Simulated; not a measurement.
## CdO in F-43m

Space group F-43m (No. 216); a = b = c = 5.0746 Å, α = β = γ = 90.00°

```json
[
 {"atom": "O", "site": "4d", "symmetry": "-43m", "x": "0.7500", "y": "0.7500", "z": "0.7500"},
 {"atom": "Cd", "site": "4a", "symmetry": "-43m", "x": "0.0000", "y": "0.0000", "z": "0.0000"}
]
```

**Question.** Describe the stacking of atomic layers parallel to (110) and the surface mesh of an ideal cut.

**Answer.** Surface mesh 3.588 Å × 5.075 Å, angle 90.0°, area 18.21 Å². The stacking repeats (up to a lateral shift) every 1.794 Å. Layers (atoms within 0.1 Å grouped), per mesh:

```
layer  height (Å)  atoms  formal charge  gap to next (Å)
-----  ----------  -----  -------------  ---------------
1            0.00   Cd O              0             1.79
```

With formal charges Cd +2, O -2: every layer is neutral, Tasker type I (non-polar).

Cell and atoms are relaxed ones (HSE06, not spin-polarised, no dispersion term). This is a model phase: the elements were set into a structure type, and it need not exist. By spglib and pymatgen, symprec 0.01 Å.
